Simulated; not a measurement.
C3H10N2Si, SMILES NC/C=N/C[SiH3].

Coordinates come from a B3LYP-D3(BJ)/def2-SVP optimisation. The structure was generated by enumeration; whether it is a known compound was not checked. One conformer was computed; it need not be the lowest.

Two levels are set side by side: PBE/def2-SVPD and PBE0/def2-SVPD. Energy differences of separate SCF runs at the same geometry; the states with an electron removed or added have multiplicity 2 and 2. Differences are taken from unrounded values.

```csv
quantity,PBE0,PBE,PBE minus PBE0
vertical ionisation energy (eV),9.11,8.62,-0.50
vertical singlet–triplet gap (eV),4.26,4.19,-0.08
```
